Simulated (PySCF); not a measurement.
Gas-phase reaction: BF3 + H2 + BF ⇌ 2 BHF2

Energies from PySCF, thermal terms from the rigid-rotor harmonic-oscillator model, ideal gas at 1 bar. 'Table' is the NASA 1993 thermochemical table (part measured, part estimated). † marks an energy on the PBE0/def2-TZVP geometry and frequencies; other levels use their own. All species are closed-shell singlets. For this reaction the table lies outside the span of B3LYP, CCSD(T), M06-2X, MP2, PBE0, r2SCAN, ωB97M-V, ωB97X-V in their largest bases here; which side is off was not settled. The table's entry may be an old estimate for BF, BHF2 (not checked at source).

ωB97M-V/def2-TZVP† gives ΔH°(298 K) = -229.7 kJ.

What does PBE0/def2-TZVP give, and where does the table lie?

PBE0/def2-TZVP: -252.0 kJ. Table: -216.2 kJ.
